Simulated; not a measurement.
A set of related cells and their step of the vacuum level across the slab (top less bottom).

Cell A: a slab of MoS2 (R3m) cut along (0001), 6 atoms, hexagonal cell of 3.15 Å (8.6 Å²), symmetry P3m1 within 0.02 Å, 9.2 Å thick under 16 Å of vacuum, in-plane vectors held at the crystal's; planes from bottom to top: (S | Mo | S) × 2, in two layers with no bond between them; all atoms within 0.5 Å of the crystal's sites, in a cell too small to show a reconstruction; the host is a cell whose start was taken from, or built on, an entry of a structure database, and that this text hasn't matched to a measured one; spin state with PBE: run without spin, k-point mesh 11×11×1.
```
CELL_PARAMETERS angstrom
      3.15319     0.00000     0.00000
     -1.57660     2.73074     0.00000
      0.00000     0.00000    24.76573
ATOMIC_POSITIONS crystal
  S  0.00000 0.00000 0.31521
  Mo 0.66667 0.33333 0.37849
  S  0.00000 0.00000 0.44168
  S  0.66667 0.33333 0.55833
  Mo 0.33333 0.66667 0.62148
  S  0.66667 0.33333 0.68479
```

Cell B: a slab of MoS2 (R3m) cut along (0001), 12 atoms, hexagonal cell of 3.15 Å (8.6 Å²), symmetry P3m1 within 0.02 Å, 21.2 Å thick under 15 Å of vacuum, in-plane vectors held at the crystal's; planes from bottom to top: (S | Mo | S) × 4, in four layers with no bond between them; all atoms within 0.5 Å of the crystal's sites, in a cell too small to show a reconstruction; the host is a cell whose start was taken from, or built on, an entry of a structure database, and that this text hasn't matched to a measured one; spin state with PBE: run without spin, k-point mesh 11×11×1.
```yaml
crystal:
  lattice:
    - [3.15319, 0.00000, 0.00000]
    - [-1.57660, 2.73074, 0.00000]
    - [0.00000, 0.00000, 36.52785]
  atoms:
    - { symbol: S, position: [0.00000, 0.00000, 0.21046] }
    - { symbol: Mo, position: [0.66667, 0.33333, 0.25335] }
    - { symbol: S, position: [0.00000, 0.00000, 0.29619] }
    - { symbol: S, position: [0.66667, 0.33333, 0.37507] }
    - { symbol: Mo, position: [0.33333, 0.66667, 0.41784] }
    - { symbol: S, position: [0.66667, 0.33333, 0.46067] }
    - { symbol: S, position: [0.33333, 0.66667, 0.53934] }
    - { symbol: Mo, position: [0.00000, 0.00000, 0.58210] }
    - { symbol: S, position: [0.33333, 0.66667, 0.62494] }
    - { symbol: S, position: [0.00000, 0.00000, 0.70382] }
    - { symbol: Mo, position: [0.66667, 0.33333, 0.74663] }
    - { symbol: S, position: [0.00000, 0.00000, 0.78954] }
```

Computed with an electronic-structure code (plane waves, PAW), its PAW set soft_1, cutoff 420 eV, 500 eV for r2SCAN. The structures are at rest with PBE+D3(BJ), within the held lattices; other levels are single points on them. HSE06 runs on coarser k-point meshes. Neutral cells; Fermi-Dirac smearing of at most 0.05 eV in the solids, energies taken to zero width. The lattices are those relaxed with PBE+D3(BJ), so at other levels the solids can be strained, which adds to the spread. The structures are the rest points that the relaxations reached, not proven lowest. No Hubbard U is applied. Values are for these cell sizes. The runs are scalar-relativistic, without spin-orbit coupling. A dispersion term ran beside these levels; it doesn't touch the electrons. The step measures the slab's dipole per area along the normal.

Question: Give the step of the vacuum level across the slab (top less bottom) (eV) at the level PBE, cell by cell.

Answer: 
```json
[
 {"cell": "A", "PBE": "0.08"},
 {"cell": "B", "PBE": "0.24"}
]
```

With PBE the value of B exceeds that of A by 0.16 eV.

Question: How do the other levels compare?

Answer: 
| system | r2SCAN | HSE06 |
|---|---|---|
| A | 0.08 | 0.08 |
| B | 0.25 | 0.24 |

With r2SCAN the value of B exceeds that of A by 0.17 eV. With HSE06 the value of B exceeds that of A by 0.16 eV.

The program is a first-principles code.
